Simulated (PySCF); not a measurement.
Gas-phase reaction: 2 GeI₄ + 2 GeH₃F ⇌ 4 GeI₂ + 3 H₂ + F₂

Energies from PySCF, thermal terms from the rigid-rotor harmonic-oscillator model, ideal gas at 1 bar. † marks an energy on the PBE0/def2-TZVP geometry and frequencies; other levels use their own. CCSD(T) freezes the core. All species are closed-shell singlets. I: scalar-relativistic def2 core potential, no spin-orbit coupling. Ge: all electrons, no relativistic terms. CCSD(T) isn't extrapolated to the basis-set limit. The harmonic model lacks anharmonicity and excited electronic states, which grow with temperature; levels with a mode under 35 cm⁻¹ are left out. Soft modes under 120 cm⁻¹ make the harmonic entropy rough for GeI₄, GeI₂.

```
level               ΔE electronic, kJ  ΔH°(298 K), kJ  ΔS°(298 K), J/K  ΔG°(1600 K), kJ
------------------  -----------------  --------------  ---------------  ---------------
CCSD(T)/def2-SVP†                 873             842              567              -56
HF/def2-TZVP†                     935             904              567                5
PBE/def2-SVP                      736             707              565             -187
PBE0/def2-QZVP†                   849             818              567              -81
PBE0/def2-SVP†                    850             820              567              -79
ωB97X-V/def2-TZVP†                936             905              567                6
```
ΔH° is lowest at PBE/def2-SVP and highest at ωB97X-V/def2-TZVP†. No reference value is set beside these.
